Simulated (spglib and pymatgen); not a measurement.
The cell below is in an arbitrary setting: basis, origin, orientation and order of atoms are not standard.

```yaml
crystal:
  lattice:
    - [0.00000, 11.43277, 0.00000]
    - [5.71638, 5.71638, -2.97852]
    - [0.00000, 0.00000, -5.95705]
  atoms:
    - { symbol: Ca, position: [0.57422, 0.86077, 0.52376] }
    - { symbol: Ca, position: [0.36829, 0.43875, 0.98477] }
    - { symbol: Ca, position: [0.74034, 0.27263, 0.81783] }
    - { symbol: Ca, position: [0.74034, 0.86077, 0.02376] }
    - { symbol: Ca, position: [0.99624, 0.01673, 0.44578] }
    - { symbol: Ca, position: [0.36829, 0.43875, 0.48477] }
    - { symbol: Ca, position: [0.16236, 0.27263, 0.31783] }
    - { symbol: Ca, position: [0.57422, 0.60487, 0.15171] }
    - { symbol: Ca, position: [0.16236, 0.01673, 0.94578] }
    - { symbol: Ca, position: [0.99624, 0.60487, 0.65171] }
    - { symbol: Pt, position: [0.86829, 0.43875, 0.98477] }
    - { symbol: Pt, position: [0.36829, 0.74977, 0.57926] }
    - { symbol: Pt, position: [0.05727, 0.74977, 0.07926] }
    - { symbol: Pt, position: [0.67931, 0.12773, 0.39028] }
    - { symbol: Pt, position: [0.36829, 0.12773, 0.89028] }
    - { symbol: Pt, position: [0.86829, 0.43875, 0.48477] }
```

Find the space group, the conventional cell and the occupied Wyckoff positions.

Tetragonal, point group 4/mmm, Pearson symbol tI32; the primitive cell holds 16 atoms. Sites, in one of the equivalent choices of origin:

Space group I4/mcm (No. 140); a = 11.4328 Å, b = 11.4328 Å, c = 5.9570 Å, α = 90.00°, β = 90.00°, γ = 90.00°

| atom | site | symmetry | x | y | z |
|---|---|---|---|---|---|
| Ca | 16k | m.. | 0.0831 | 0.2110 | 0.0000 |
| Ca | 4b | -42m | 0.0000 | 0.5000 | 0.2500 |
| Pt | 8h | m.2m | 0.3445 | 0.1555 | 0.0000 |
| Pt | 4a | 422 | 0.0000 | 0.0000 | 0.2500 |

The structure is the DFT-relaxed one (GGA, GGA+U or r2SCAN) of Materials Project entry mp-1105651. (spglib and pymatgen; tolerance 0.01 Å.)
